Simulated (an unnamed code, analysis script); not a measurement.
# Constrained moments in TiAu

Wanted: the stiffness of the order of TiAu against turning one moment and its images, from self-consistent constrained states.

Main program and level: unnamed code; LDA with U = 2 eV on Ti d, PAW (harder files).

## (1) Set-up

The structure is orthorhombic, space group Pmma (No. 51). Conventional cell: a = 4.615 Å, b = 2.955 Å, c = 4.948 Å, α = 90.00°, β = 90.00°, γ = 90.00°. Ti has 8 Au at 2.83 to 2.90 Å and 4 Ti at 2.91 to 2.96 Å nearest. Nearest to Au lie 8 Ti at 2.83 to 2.90 Å and 4 Au at 2.89 to 2.96 Å. Farther neighbours are not listed.

The cell comes from the Materials Project, a database of computed structures, and the real compound, where it exists, may take another one.

The cell of this run holds 4 atoms, 2 of them with a starting moment; values «a cell» refer to the cell of the run in question.

## (2) Starting state

The work starts on two spin channels, which tell the size of the moments.

input.yaml reads:

```yaml
crystal:
  lattice:
    - [4.61507137, 0.0, 0.0]
    - [0.0, 2.9551944, 0.0]
    - [0.0, 0.0, 4.947513]
  atoms:
    - { symbol: Ti, position: [0.25, 0.0, 0.82019051], spin: 1.0 }
    - { symbol: Ti, position: [0.75, 0.0, 0.17980949], spin: 1.0 }
    - { symbol: Au, position: [0.25, 0.5, 0.32411048] }
    - { symbol: Au, position: [0.75, 0.5, 0.67588952] }
magnetization:
  spin_polarized: true
kpoints:
  mp_grid: { grid: [4, 5, 3] }
hamiltonian:
  xc: lda
  pseudopotentials: { kind: paw, source: dft }
  hubbard: { sites: [{ species: Ti, l: d, u_eff: 2.0 }] }
scf:
  occupations: { method: fermi_dirac, width: 0.1 }
  max_iter: 120
  convergence: { dr2_threshold: 1.0e-08 }
```

Run with:

```
$ dft run input.yaml --threads 4 --pin off --max-ram 8192MiB --backend cpu --events-out ev --progress --plain --runs-dir out
```

Numbers of over 12 decimals in the logs are rounded to 6 here.

Output:

```text
Ti: projections on atomic orbitals take those of the free atom [Ne] 3s2 3p6 3d2 4s2, of charge +0.00 (hamiltonian.pseudopotentials.projection_atoms); the dataset's partial waves leave at most 3.9e-6 of an orbital's norm unspanned inside its sphere
Au: projections on atomic orbitals take those of the free atom [Kr 4d10 4f14] 5s2 5p6 5d10 6s1, of charge +0.00 (hamiltonian.pseudopotentials.projection_atoms); the dataset's partial waves leave at most 1.7e-5 of an orbital's norm unspanned inside its sphere
Engine: dft, aarch64-unknown-linux-gnu
Pseudopotentials: kind: paw
Pseudopotential: Ti, paw, valence charge 12, recommended cutoff 740 eV (normal), Ti.paw
Pseudopotential: Au, paw, valence charge 19, recommended cutoff 617 eV (normal), Au.paw
Functional definition: SPW92
  exchange = slater_x
  correlation = pw_c
Crystal: 4 atoms, lattice volume = 67.476 Å³
Basis set: ecut = 740 eV, 3085 PW (Γ)
Bands: 39, of which v1, the nominal top of the filled ones, is band 31 counted from 1 (30 counted from 0)
Symmetry: 8 space group operations
Space group: Pmma (ITA 51), of the structure as read, at distance tolerance 4.1e-5 Å
Magnetic group: BNS 51.289 (UNI 387), of the structure as read, at distance tolerance 4.1e-5 Å
k-points: 18 of 60
Non-local potential: Ti, projectors of the file, l = 0: 2, l = 1: 2, l = 2: 2, l = 3: 1
Non-local potential: Au, projectors of the file, l = 0: 3, l = 1: 3, l = 2: 2, l = 3: 2
PAW form: soft (Blöchl's): semilocal exchange-correlation on the pseudo side does not see the compensation charge
PAW frozen core: Ti, regenerated for the run's functional, and the local potential with it (the file was generated under x = pbe(κ = 0.804, μ = 0.219515), c = pbe(β = 0.066725))
PAW frozen core: Au, regenerated for the run's functional, and the local potential with it (the file was generated under x = pbe(κ = 0.804, μ = 0.219515), c = pbe(β = 0.066725))
PAW one-centre angular grid: Ti, 590 points (default); XC on 64 Gauss nodes
PAW one-centre angular grid: Au, 590 points (default); XC on 96 Gauss nodes
Initial density: superposition of atomic densities (chi_scale 0.1, normalization cell, long waves kept (reshape's long-wave potential 0.01 eV rms))
Starting moments: Σ|m| = 2 μB on 2 of 4 sites
Initial wavefunctions: pseudopotential atomic-orbital guess
Functional: x = slater, c = lda
SCF iter   1: F=—  HF=-30698.600789 eV  |F-HF|=—  |Δ(HF+E_count)|=         —  Δρ=1.37e-1 (↑1.35e-1 ↓1.37e-1)  dr2=9.13e1  dr2_m=1.85e-1  M=1.439 μB ∫|m|=1.932 μB  β_m=0.30  ethr=3.10e-3  ⟨swp⟩=3.5  Hψ=4231  notcnv=0
preconditioner: auto → Kerker (q_TF=auto, 2.690 Å⁻¹)  [metal: Δε(μ)=0.072 eV  Ē_g=4.560 eV  σ=0.100 eV  W_gap=0.18  n_scr=20 (ndim 8)  ℏωp=24.8 eV  f_vac=0.000  D(μ)=3.65/eV (n_scr^D=38)]
spin=Collinear: Kerker preconditioning applied to the charge; magnetization (m = ρ↑ − ρ↓) channel mixes plain (no charge-response kernel on spin).
SCF iter   2: F=—  HF=-30688.979045 eV  |F-HF|=—  |Δ(HF+E_count)|=    9.62e0  Δρ=4.82e-2 (↑4.82e-2 ↓3.64e-2)  dr2=5.84e0  dr2_m=1.93e-1  M=1.894 μB ∫|m|=1.925 μB  β_m=0.30  ethr=3.10e-3  ⟨swp⟩=3.1  Hψ=3224  notcnv=0
SCF iter   3: F=—  HF=-30688.096940 eV  |F-HF|=—  |Δ(HF+E_count)|=   8.82e-1  Δρ=2.98e-2 (↑2.98e-2 ↓2.18e-2)  dr2=2.17e0  dr2_m=8.85e-2  M=2.022 μB ∫|m|=2.047 μB  β_m=1.00  ethr=3.10e-3  ⟨swp⟩=2.8  Hψ=2512  notcnv=0  defer=1
SCF iter   4: F=—  HF=-30687.611800 eV  |F-HF|=—  |Δ(HF+E_count)|=   4.85e-1  Δρ=1.28e-2 (↑1.28e-2 ↓9.00e-3)  dr2=2.58e-1  dr2_m=2.84e-2  M=2.349 μB ∫|m|=2.366 μB  β_m=1.00  ethr=3.10e-3  ⟨swp⟩=2.0  Hψ=2317  notcnv=0  defer=1
SCF iter   5: F=—  HF=-30687.590059 eV  |F-HF|=—  |Δ(HF+E_count)|=   2.17e-2  Δρ=3.44e-3 (↑3.44e-3 ↓3.18e-3)  dr2=2.53e-2  dr2_m=3.51e-3  M=2.477 μB ∫|m|=2.494 μB  β_m=1.00  ethr=4.16e-4  ⟨swp⟩=2.5  Hψ=2669  notcnv=0
SCF iter   6: F=—  HF=-30687.614952 eV  |F-HF|=—  |Δ(HF+E_count)|=   2.49e-2  Δρ=2.78e-3 (↑2.78e-3 ↓2.51e-3)  dr2=9.18e-3  dr2_m=1.42e-3  M=2.562 μB ∫|m|=2.577 μB  β_m=0.30  ethr=4.09e-5  ⟨swp⟩=2.0  Hψ=1637  notcnv=0
Mixer restart at iter 6: flushing history
spin-set hold released at iteration 6 (site moments contracting): the magnetisation degrees of freedom join the quasi-Newton model from the next iteration; the mixer history was flushed
SCF iter   7: F=—  HF=-30687.632475 eV  |F-HF|=—  |Δ(HF+E_count)|=   1.75e-2  Δρ=2.84e-3 (↑2.84e-3 ↓2.18e-3)  dr2=6.99e-3  dr2_m=2.05e-3  M=2.605 μB ∫|m|=2.618 μB  β_m=0.59  ethr=1.48e-5  ⟨swp⟩=1.3  Hψ=1419  notcnv=0
SCF iter   8: F=—  HF=-30687.662712 eV  |F-HF|=—  |Δ(HF+E_count)|=   3.02e-2  Δρ=2.34e-3 (↑2.34e-3 ↓1.24e-3)  dr2=2.24e-3  dr2_m=1.49e-3  M=2.767 μB ∫|m|=2.776 μB  β_m=0.82  ethr=1.13e-5  ⟨swp⟩=2.0  Hψ=1997  notcnv=0
SCF iter   9: F=—  HF=-30687.665334 eV  |F-HF|=—  |Δ(HF+E_count)|=   2.62e-3  Δρ=7.61e-4 (↑5.87e-4 ↓7.61e-4)  dr2=7.64e-4  dr2_m=9.05e-5  M=2.845 μB ∫|m|=2.853 μB  β_m=0.82  ethr=3.62e-6  ⟨swp⟩=2.2  Hψ=2167  notcnv=0
SCF iter  10: F=—  HF=-30687.665411 eV  |F-HF|=—  |Δ(HF+E_count)|=   7.67e-5  Δρ=5.65e-4 (↑5.65e-4 ↓2.79e-4)  dr2=1.51e-4  dr2_m=9.08e-5  M=2.870 μB ∫|m|=2.877 μB  β_m=0.91  ethr=1.23e-6  ⟨swp⟩=2.3  Hψ=2217  notcnv=0
SCF iter  11: F=—  HF=-30687.665535 eV  |F-HF|=—  |Δ(HF+E_count)|=   1.24e-4  Δρ=1.86e-4 (↑1.86e-4 ↓1.21e-4)  dr2=8.85e-6  dr2_m=1.15e-5  M=2.889 μB ∫|m|=2.896 μB  β_m=0.96  ethr=2.43e-7  ⟨swp⟩=2.0  Hψ=2204  notcnv=0
SCF iter  12: F=—  HF=-30687.665565 eV  |F-HF|=—  |Δ(HF+E_count)|=   3.05e-5  Δρ=6.98e-5 (↑6.98e-5 ↓2.95e-5)  dr2=2.28e-6  dr2_m=1.18e-6  M=2.900 μB ∫|m|=2.906 μB  β_m=0.98  ethr=1.43e-8  ⟨swp⟩=2.1  Hψ=2241  notcnv=0
SCF iter  13: F=—  HF=-30687.665567 eV  |F-HF|=—  |Δ(HF+E_count)|=   1.63e-6  Δρ=9.79e-6 (↑9.79e-6 ↓8.89e-6)  dr2=2.23e-7  dr2_m=1.08e-8  M=2.903 μB ∫|m|=2.909 μB  β_m=0.99  ethr=3.68e-9  ⟨swp⟩=2.0  Hψ=2273  notcnv=0
SCF iter  14: F=—  HF=-30687.665567 eV  |F-HF|=—  |Δ(HF+E_count)|=   5.41e-9  Δρ=1.94e-6 (↑1.94e-6 ↓1.77e-6)  dr2=1.60e-8  dr2_m=2.25e-10  M=2.903 μB ∫|m|=2.910 μB  β_m=0.99  ethr=3.60e-10  ⟨swp⟩=2.0  Hψ=1954  notcnv=0
SCF iter  15: F=-30687.665567 eV  HF=-30687.665567 eV  |F-HF|=3.75e-10  |Δ(HF+E_count)|=   2.88e-9  Δρ=4.15e-7 (↑4.15e-7 ↓3.97e-7)  dr2=6.15e-10  dr2_m=1.96e-11  M=2.903 μB ∫|m|=2.910 μB  ethr=1.61e-11  ⟨swp⟩=2.9  Hψ=2864  notcnv=0
SCF 1 converged in 15 iterations: F = -30687.665567 eV  dr2 = 6.15e-10
  greatest PAW one-centre occupation: 0.998 electrons in one spin orbital (limit 2), on the Au atom at site 3 (counted from 0), in its partial waves of l = 0
SCF converged after 15 iterations
Magnetization: 2.9030 μB (32.4515 up, 29.5485 down)
Absolute magnetization: 2.9111 μB (∫|ρ↑−ρ↓|, with the PAW one-centre terms)
Spin contamination: 0.0388 ħ² per cell (⟨S²⟩ above its minimum at these occupations)
Per-site moments (μB) at R_I (Å): [(1.108651, 1.168017), (1.108651, 1.168017), (0.074207, 1.168017), (0.074207, 1.168017)]
Free energy (F): -30687.665567 eV
Harris-Foulkes:  -30687.665567 eV  (|F-HF|=3.75e-10)
Internal energy: -30687.547037 eV  (E = F + TS)
E sigma→0 (E₀):  -30687.606302 eV
Entropy (-TS):   -0.118530 eV (-29.632 meV/atom)
Fermi energy:    17.527608 eV
--- Per-component energies (eV) ---
  E_band       = -786.985703
  E_kinetic    = 2755.241096
  E_local      = -9101.758773  (includes V_loc(G=0)·N_el)
  E_nonlocal   = 2955.644516
  E_hartree    = 2229.488626
  E_xc         = -971.353342
  E_vxc        = -1187.866023  (∫ρ·V_xc dr)
  E_hubbard    = 3.501320  (on-site DFT+U / exact-exchange correction)
  E_vhub       = 1.117294  (the Hubbard potential's part of the band-sum identity)
  E_paw        = -20574.114426  (= ΣΔE_a)
  E_vpaw       = -668.341394  (= ΣTr[D̂ρ^β])
  E_aug_tail   = 0.000047  (compensation charges beyond the density's cutoff)
  E_ewald      = -7985.895738
  E_core_change = 1.699636  (= ΣΔE_core)
  E_smearing   = -0.118530  (= −TS)
  E_closure    = -0.000000  (closes the sum)
  Σ components = -30687.665567   (vs F -30687.665567, Δ=0.00e0)
Occupation matrices written to <dir>
```

Run time: 6.5 s. Hardware: 4 threads of Arm Neoverse V1, shared host; peak memory 0.59 GiB.

In the SCF lines HF is the Harris–Foulkes energy and dr2 the Hartree energy of the density residual, in eV; the loop may stop once dr2 is under the threshold and the program's other checks hold. Hψ counts applications of the Hamiltonian.

Spin moment in the atom's sphere by atom:

| atom | spin moment in the atom's sphere (μB) |
| --- | --- |
| Ti1 | 1.11 |
| Ti2 | 1.11 |
| Au3 | 0.07 |
| Au4 | 0.07 |

Tables count atoms from 1; parts of the log count from 0.

The run ends ferromagnetic, with a net moment of 2.90 μB a cell. Only this order was typed.

## (3) Constrained states

A canted state is in general not stationary, so a lock holds the direction of each moment by a field that the run finds for itself, with a floor under its size so that it cannot collapse. One batch solves all states on one mesh, so that their energies can be subtracted.

The input counts atoms from 0. Atom 1 (Ti) is the turned one, and with it all its lattice images, and atoms 0 and 1 are the pair of the four-state map.

input.yaml, the sections that differ from step 2:

```yaml
crystal:
  lattice:
    - [4.61507137, 0.0, 0.0]
    - [0.0, 2.9551944, 0.0]
    - [0.0, 0.0, 4.947513]
  atoms:
    - { symbol: Ti, position: [0.25, 0.0, 0.82019051], spin: 1.11, spin_axis: [0.0, 0.0, 1.0] }
    - { symbol: Ti, position: [0.75, 0.0, 0.17980949], spin: 1.11, spin_axis: [0.0, 0.0, 1.0] }
    - { symbol: Au, position: [0.25, 0.5, 0.32411048] }
    - { symbol: Au, position: [0.75, 0.5, 0.67588952] }
basis:
  ecutwfc: 740.0
magnetization:
  noncollinear: true
magnetic_configurations:
  lock: { kind: ray, floor_fraction: 0.25 }
  seed: rotate
  angular_fan:
    site: 1
    rotation_axis: [0, 1, 0]
    angles_deg: [0, 30, 60, 90, 135, 180]
  four_state: { pairs: [[0, 1]], components: [xx], spectator_axis: [0, 0, 1] }
# kpoints, hamiltonian, scf: as in step 2
```

Output:

```text
[...]
davidson cushion auto → off  (block headroom 14 ≥ Hubbard manifold empty extent 14; pin scf.eigensolver.cushion to override)
Crystal: 4 atoms, lattice volume = 67.476 Å³
Basis set: ecut = 740 eV, 3085 PW (Γ)
Bands: 76, of which v1, the nominal top of the filled ones, is band 62 counted from 1 (61 counted from 0)
Symmetry: 4 space group operations
k-points: 60 (irreducible under 1 space group operation)
[...]
Starting moments: Σ|m| = 2.22 μB on 2 of 4 sites
[...]
SCF iter   1: F=-30612.938693 eV  HF=-30698.492396 eV  |F-HF|=8.56e1  |Δ(HF+E_count)|=         —  Δρ=2.69e-1  dr2=9.13e1  dr2_m=2.29e-1  ethr=1.00e-1  |M|=1.58e0 ∫|m|=2.14e0 μB  |m|>n=0.0e0 m-floor=0.0e0 τ_xc=4.4e-32  β_m=0.30  ⟨swp⟩=4.0  Hψ=12199  notcnv=0
[...]
spin=Noncollinear: Kerker preconditioning applied to the charge; magnetization (m_x, m_y, m_z) channels mix plain (no charge-response kernel on spin).
iter 2 solved again at ethr=9.59e-3 eV; its pass at ethr=1.00e-1 eV (dr2=5.95e0 eV) is discarded
[...]
SCF iter  11: F=-30687.665567 eV  HF=-30687.665567 eV  |F-HF|=4.84e-9  |Δ(HF+E_count)|=   7.17e-8  Δρ=3.48e-6  dr2=9.58e-9  dr2_m=1.49e-9  ethr=2.58e-10  |M|=2.90e0 ∫|m|=2.91e0 μB  |m|>n=0.0e0 m-floor=0.0e0 τ_xc=1.6e-31  ⟨swp⟩=5.0  Hψ=11650  notcnv=0
SCF 1 converged in 11 iterations: F = -30687.665567 eV  dr2 = 9.58e-9
[...]
── magnetic configuration reference member: converged ──
── magnetic configuration member 1/10: J0-1.xx.pp ──
[...]
Starting moments: Σ|m| = 2.21722 μB on 2 of 4 sites; this step starts from the density that it was given
[...]
eigensolver tolerance schedule: the retry pair's looser diagonalisation over-reported the residual by 4793.49 of it (diagonalisation noise at 0.41 of the residual, at the tolerance the schedule requests for it); recorded, not acted on — ethr = c·dr2/N_el stays at c = 1.0e-1
[...]
SCF 1 converged in 4 iterations: F = -30687.665567 eV  dr2 = 8.55e-9
── member 1 J0-1.xx.pp: converged ──
── magnetic configuration member 2/10: J0-1.xx.pm ──
[...]
SCF 1 converged in 11 iterations: F = -30687.493584 eV  dr2 = 7.59e-9
── member 2 J0-1.xx.pm: converged ──
── magnetic configuration member 3/10: J0-1.xx.mp ──
[...]
SCF 1 converged in 11 iterations: F = -30687.493584 eV  dr2 = 7.59e-9
── member 3 J0-1.xx.mp: converged ──
── magnetic configuration member 4/10: J0-1.xx.mm ──
[...]
SCF 1 converged in 4 iterations: F = -30687.665567 eV  dr2 = 8.48e-9
── member 4 J0-1.xx.mm: converged ──
── magnetic configuration member 5/10: fan1.0 ──
[...]
SCF 1 converged in 4 iterations: F = -30687.665567 eV  dr2 = 8.51e-9
── member 5 fan1.0: converged ──
── magnetic configuration member 6/10: fan1.30 ──
Symmetry: 1 space group operations
k-points: 60
[...]
Constraint outer step 1 at iter 10: max|Δm| = 1.23e-2 μB  λ_eff = 1.000 eV/μB²  [c0 t0: gradient δμ = +2.452e-2 eV/μB]
[...]
SCF 1 converged in 17 iterations: F = -30687.658143 eV  dr2 = 2.28e-9
── member 6 fan1.30: converged ──
── magnetic configuration member 7/10: fan1.60 ──
[...]
SCF 1 converged in 20 iterations: F = -30687.636493 eV  dr2 = 1.95e-9
── member 7 fan1.60: converged ──
── magnetic configuration member 8/10: fan1.90 ──
[...]
SCF 1 converged in 26 iterations: F = -30687.602391 eV  dr2 = 6.48e-10
at 3 of the mixer's solves, the last at iteration 21, it left a direction of its history that read negative out of its fit and stepped the other way along it
── member 8 fan1.90: converged ──
── magnetic configuration member 9/10: fan1.135 ──
[...]
SCF 1 converged in 30 iterations: F = -30687.538033 eV  dr2 = 3.79e-9
[...]
── member 9 fan1.135: converged ──
── magnetic configuration member 10/10: fan1.180 ──
[...]
SCF 1 converged in 11 iterations: F = -30687.493584 eV  dr2 = 7.62e-9
── member 10 fan1.180: converged ──
SCF converged after 11 iterations
Magnetization: |M| = 2.9029 μB,  M = (+0.0000, -0.0000, +2.9029) μB
Absolute magnetization: 2.9110 μB (∫|m|, with the PAW one-centre terms)
  site 0: m = (+0.0000, -0.0000, +1.1086) μB, |m| = 1.1086 μB  (R = 1.17 Å)
  site 1: m = (-0.0000, -0.0000, +1.1086) μB, |m| = 1.1086 μB  (R = 1.17 Å)
  site 2: m = (+0.0000, +0.0000, +0.0742) μB, |m| = 0.0742 μB  (R = 1.17 Å)
  site 3: m = (+0.0000, +0.0000, +0.0742) μB, |m| = 0.0742 μB  (R = 1.17 Å)
--- Magnetisation constraints (ε_frz = 1.0e-4 eV) ---
  site  kind           target                      achieved (μB)             |Δ|max (μB)  g (eV/μB)                 λ_eff  esc  ok   flags
  0     per_site_axis  ê (+0.000, +0.000, +1.000)  (+0.000, +0.000, +1.109)  0.00e0       (+0.0e0, +0.0e0, +0.0e0)  1.000  0    yes
  1     per_site_axis  ê (+0.000, +0.000, +1.000)  (+0.000, +0.000, +1.109)  0.00e0       (+0.0e0, +0.0e0, +0.0e0)  1.000  0    yes
Free energy (F): -30687.665567 eV
[...]
Internal energy: -30687.547034 eV  (E = F + TS)
E sigma→0 (E₀):  -30687.606300 eV
Entropy (-TS):   -0.118533 eV (-29.633 meV/atom)
Fermi energy:    17.527592 eV
[...]
--- Hubbard shell moments (per corrected site; Tr N, ν in electrons; μ in μ_B) ---
  shell 0: Tr N=2.9427  μ_S=(+0.0000, +0.0000, +1.3687)  μ_L=(+0.0000, +0.0000, -0.0000)  μ=(+0.0000, +0.0000, +1.3687)  ν=0.0000 along (+0.000, +0.000, +1.000)
  shell 1: Tr N=2.9427  μ_S=(+0.0000, -0.0000, +1.3687)  μ_L=(-0.0000, -0.0000, -0.0000)  μ=(-0.0000, -0.0000, +1.3687)  ν=0.0000 along (+0.000, +0.000, +1.000)
--- Band table (eV; the first three rows and the last of 60) ---
  k-point 0: bands = [... 58 lower, 16.5103, 16.5573, 16.7027, 16.9130, 17.2067, 18.4422, 18.5024, 18.6553, ... 10 higher]
  k-point 1: bands = [... 58 lower, 16.4172, 16.4363, 16.6129, 16.7729, 17.5065, 18.3205, 18.5052, 18.5546, ... 10 higher]
  k-point 2: bands = [... 58 lower, 16.4172, 16.4363, 16.6129, 16.7729, 17.5065, 18.3205, 18.5052, 18.5546, ... 10 higher]
  k-point 59: bands = [... 58 lower, 16.5996, 16.6335, 16.7902, 17.5712, 17.6070, 18.1519, 18.5517, 18.5793, ... 10 higher]
Occupation matrices written to <dir>
--- Magnetic configurations: 10 members + reference (common group order 1, 60 k-points under it; ray lock λ = 1 eV/μ_B², moment radius default, seed rotate, symmetry detected) ---
  F: the free energy, without the constraint's penalty, at the texture the member reached; Δ(F+E_count)@target: (F + electron-count term + first-order target correction) against the reference's — the energy at the target texture, the difference a fit consumes
  member                      status             F (eV) Δ(F+E_count)@target (meV)  max|Δm| μB  max|g| eV/μB  outer  esc   |G|
  reference                converged     -30687.6655670                    +0.000      0.00e0        0.00e0      0    0     4
  J0-1.xx.pp               converged     -30687.6655670                    -0.000      0.00e0        0.00e0      0    0     4
  J0-1.xx.pm               converged     -30687.4935835                  +171.984      0.00e0        0.00e0      0    0     4
  J0-1.xx.mp               converged     -30687.4935835                  +171.984      0.00e0        0.00e0      0    0     4
  J0-1.xx.mm               converged     -30687.6655670                    -0.000      0.00e0        0.00e0      0    0     4
  fan1.0                   converged     -30687.6655670                    -0.000      0.00e0        0.00e0      0    0     4
  fan1.30                  converged     -30687.6581427                    +7.450     5.13e-4       2.55e-2      1    0     1
  fan1.60                  converged     -30687.6364931                   +29.162     8.84e-4       4.96e-2      1    0     1
[...]
fan1.135                 converged     -30687.5380328                  +127.449     4.96e-4       8.00e-2      1    0     1
  fan1.180                 converged     -30687.4935835                  +171.984    1.17e-16      2.34e-16      0    0     4
  no lower state was looked for behind 5 of the runs: none is made under a magnetisation constraint held to the close
```

Elapsed: 15 min, on 4 threads; peak memory 1.6 GiB; 59 min of CPU time.

The batch gives an energy and a set of moments for each member that converges.

## (4) Side runs that gave no result

| changed | outcome |
| --- | --- |
| magnetization; hamiltonian.pseudopotentials | refused or stopped by the program |

## (5) Analysis

All numbers here come from the batch. Energies are free energies plus the run's first-order correction to the targets, less the reference.

| angle (°) | energy (meV a cell) | turned moment (μB) |
| --- | --- | --- |
| 0 | 0.00 | 1.109 |
| 30 | 7.45 | 1.104 |
| 60 | 29.16 | 1.092 |
| 90 | 63.31 | 1.072 |
| 135 | 127.45 | 1.012 |
| 180 | 171.98 | 0.955 |

A fit E(θ) = A (1 − cos θ) + B sin²θ to the 5 turned states whose moment kept its size within 15 % gives A = 84.1 meV and B = -21.0 meV, with an r.m.s. miss of 3.4 meV. A > 0 favours the reference's alignment.

Four states with the pair along the Cartesian axes ±a and ±b give J_ab = −(E₊₊ − E₊₋ − E₋₊ + E₋₋)/8 for unit vectors and ordered pairs, summed over the partner's lattice images.

E = -sum over ordered pairs e.J.e (each pair twice); positive J favours parallel moments. Four-state couplings:

| component | J summed over the partner's images (meV) |
| --- | --- |
| xx | 43 |

## (6) Summary of results

```
energy at 180°           : 172 meV a cell
turned moment            : 1.11 μB at 0°, 0.955 μB at 180°
bilinear term A          : 84.1 meV
biquadratic term B       : -21.0 meV
J_xx, summed over images : 43.0 meV
```

What this shows: Every turn costs energy, 172 meV a cell at 180°, so the ferromagnetic reference is stable against this one rotation; no orders other than those typed and the 180° state were run. The turned moment keeps its size within 14 %. The biquadratic term is 25 % of the bilinear one, so a Heisenberg term alone is not enough; B < 0 softens the collinear states, though not enough for a canted minimum. With two magnetic atoms a cell and E = −Σ J e·e over ordered pairs, the couplings of one atom to all images of the other sum to 42.0 meV. The four collinear states favour parallel moments of the pair, with J_xx = 43.0 meV over all images. Spin–orbit coupling is switched off, and couplings of the turned atom to its own lattice images don't enter, since these turn with it. The mesh is coarse for a state with partly filled levels, so small values and close rankings are not settled. The state has partly filled levels, and there a U can create or enlarge moments. Energies are free energies at a smearing of 0.1 eV, and with partly filled levels differences shift, at times strongly, as the smearing goes to zero.

[Logs and program files are shortened in this print: banners, set-up blocks, solver, clock and traceback lines can be left out without a mark of their own.]

[Logs are printed without paths, hosts, clocks, repeated set-up lines and the standing remarks that a program may print on its own settings, such as how far it seeks lower states.]

[Hosts, paths, dates, database ids (printed as entryN), source tags and the programs' standing remarks are cut or masked in the printed files.]
